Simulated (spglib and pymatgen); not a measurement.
**ErOs$_{2}$: a form to analyse**

ErOs2: hexagonal, a = 5.3203 Å, b = 5.3203 Å, c = 8.7720 Å, α = 90.00°, β = 90.00°, γ = 120.00°.

Q: Compute d for (3 -1 -1) and (1 2 -1) and their interplanar angle.

A: d(3 -1 -1) = 1.708 Å, d(1 2 -1) = 1.708 Å, angle between normals 58.7°; both lie in the zone [327].

Q: Compute d for (-1 1 0) and (-1 3 -2) and their interplanar angle.

A: d(-1 1 0) = 4.608 Å, d(-1 3 -2) = 1.619 Å, angle between normals 45.4°; both lie in the zone [-1 -1 -1].

Q: Give the spacings of the planes (021) and (221) and the angle between them.

A: d(021) = 2.228 Å, d(221) = 1.315 Å, angle between normals 30.0°; both lie in the zone [0 1 -2].

Coordinates from mp-1102333 of the Materials Project (computed, not measured). Worked out with spglib and pymatgen to 0.01 Å.
